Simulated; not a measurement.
A set of related cells and their volume per atom.

Cell A: WB2 (P6/mmm), 3 atoms in the cell; this is a cell whose start was taken from, or built on, an entry of a structure database, and that this text hasn't matched to a measured one; spin state with PBE: run without spin, k-point mesh 18×18×10 on the run's own vectors.
```yaml
crystal:
  lattice:
    - [3.01925, 0.00000, 0.00000]
    - [-1.50963, 2.61475, 0.00000]
    - [0.00000, 0.00000, 3.36764]
  atoms:
    - { symbol: B, position: [0.33333, 0.66667, 0.50000] }
    - { symbol: B, position: [0.66667, 0.33333, 0.50000] }
    - { symbol: W, position: [0.00000, 0.00000, 0.00000] }
```

Cell B: WB2 (P6₃/mmc), 12 atoms in the cell; this is a cell whose start was taken from, or built on, an entry of a structure database, and that this text hasn't matched to a measured one; spin state with PBE: run without spin, k-point mesh 18×18×4 on the run's own vectors.
```xyz
12
Lattice="3.0179 0.0000 0.0000 -1.5090 2.6136 0.0000 0.0000 0.0000 14.0518" Properties=species:S:1:pos:R:3 pbc="T T T"
B      0.0000     1.7424     7.3490
B      1.5090     0.8712     6.7028
B      1.5090     0.8712     0.3231
B      0.0000     1.7424    13.7287
B      0.0000     0.0000     3.5129
B      0.0000     0.0000    10.5388
B      1.5090     0.8712     3.5129
B      0.0000     1.7424    10.5388
W      0.0000     1.7424     1.8994
W      1.5090     0.8712    12.1524
W      1.5090     0.8712     8.9253
W      0.0000     1.7424     5.1265
```

Cell C: WB2 (P6₃/mmc), 6 atoms in the cell; this is a structure built by hand that this text hasn't matched to a measured one; spin state with PBE: run without spin, k-point mesh 18×18×6 on the run's own vectors.
```yaml
crystal:
  lattice:
    - [2.93130, 0.00000, 0.00000]
    - [-1.46565, 2.53858, 0.00000]
    - [0.00000, 0.00000, 7.75311]
  atoms:
    - { symbol: W, position: [0.66667, 0.33333, 0.75000] }
    - { symbol: W, position: [0.33333, 0.66667, 0.25000] }
    - { symbol: B, position: [0.66667, 0.33333, 0.45944] }
    - { symbol: B, position: [0.33333, 0.66667, 0.54056] }
    - { symbol: B, position: [0.33333, 0.66667, 0.95944] }
    - { symbol: B, position: [0.66667, 0.33333, 0.04056] }
```

Computed with an electronic-structure code (plane waves, PAW), the program's default PAW set. Each column's cells are at rest at that level. Cells are local rest points, mostly with their start's symmetry. The meshes named are those of the closing points.

Values (Å³):

```
system   PBE  r2SCAN (own geometry)
------  ----  ---------------------
A       8.86                   8.75
B       9.24                   9.13
C       9.62                   9.53
```

With PBE the value is lowest for A and highest for C. With r2SCAN (own geometry) the value is lowest for A and highest for C.

The program is a code for electronic structure.
